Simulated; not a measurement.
The gradient vanishes at this geometry of Al(Me)2(NH3).

```xyz
13

Al     0.5553    -0.0302     0.6677
C      1.3687     1.0939    -0.7711
H      2.2430     0.6263    -1.2512
H      1.7130     2.0589    -0.3655
H      0.6351     1.3279    -1.5649
C     -1.2281     0.5446     1.3638
H     -1.7143    -0.2112     2.0010
H     -1.9247     0.7873     0.5399
H     -1.1335     1.4562     1.9756
N     -0.0519    -1.6899    -0.4980
H     -0.7187    -1.4325    -1.2375
H     -0.4989    -2.4004     0.0884
H      0.7551    -2.1309    -0.9484
```
Charge 0, spin multiplicity 2.

### Question
Minimum or saddle, according to PBE/def2-TZVP, unrestricted?

### Answer
Minimum. Vibrational wavenumbers (cm⁻¹): 92, 106, 110, 132, 140, 168, 354, 498, 504, 537, 554, 601, 663, 673, 707, 1159, 1163, 1186, 1391, 1397, 1403, 1412, 1590, 1604, 2928, 2929, 3006, 3007, 3028, 3028, 3320, 3445, 3484. At this point <S²> = 0.75.
